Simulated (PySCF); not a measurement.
Gas-phase reaction: Ge2O2 + 2 Cl ⇌ GeO2 + GeCl2

Method: PySCF energies (xtb for GFN2) plus ideal-gas RRHO corrections (1 bar). † marks an energy on the PBE0/def2-TZVP geometry and frequencies; other levels use their own. CCSD(T) freezes the core. 6-31G* has spherical d functions here. Open shells (unrestricted): Cl (multiplicity 2, electronic degeneracy 6); the rest are closed-shell singlets. GFN2 has no spin-polarisation term. Spin-orbit splitting is ignored; it lowers the true energy and changes the entropy of Cl. B3LYP is the form with VWN-RPA correlation. Ge: all electrons, no relativistic terms. Ge2O2, GeO2: computed as isolated molecules; such fragments, hydroxides, amides, oligomers or adducts are transient or little studied in the gas. CCSD(T) isn't extrapolated to the basis-set limit; its ΔH°(298 K) is -168.9 kJ in def2-SVP and -200.0 kJ in def2-TZVPP. The harmonic model lacks anharmonicity and excited electronic states, which grow with temperature; levels with a mode under 35 cm⁻¹ are left out. Warning, large T1 diagnostic: GeO2 (CCSD(T)/def2-SVP†, CCSD(T)/def2-TZVPP†).

ΔH° and ΔS° at 298 K: B3LYP/6-31G* -183 kJ, -93 J/K; BLYP/def2-TZVP† -248 kJ, -94 J/K; CCSD(T)/def2-SVP† -169 kJ, -94 J/K; CCSD(T)/def2-TZVPP† -200 kJ, -94 J/K; GFN2-xTB -332 kJ, -98 J/K; HF/6-31G* 20 kJ, -91 J/K.

### Question
With the heat capacities included, give log10 K (1 bar) at 500, 600, 800, 1400, 1600 K from B3LYP/6-31G*, BLYP/def2-TZVP†, CCSD(T)/def2-SVP†, CCSD(T)/def2-TZVPP†, GFN2-xTB, HF/6-31G*.

### Answer
```csv
T (K),B3LYP/6-31G*,BLYP/def2-TZVP†,CCSD(T)/def2-SVP†,CCSD(T)/def2-TZVPP†,GFN2-xTB,HF/6-31G*
500,14.2,21.0,12.7,15.9,29.5,-6.9
600,11.0,16.7,9.7,12.4,23.7,-6.5
800,7.0,11.2,6.0,8.0,16.4,-6.1
1400,1.7,4.1,1.2,2.3,6.9,-5.7
1600,0.9,2.9,0.3,1.4,5.4,-5.6
```
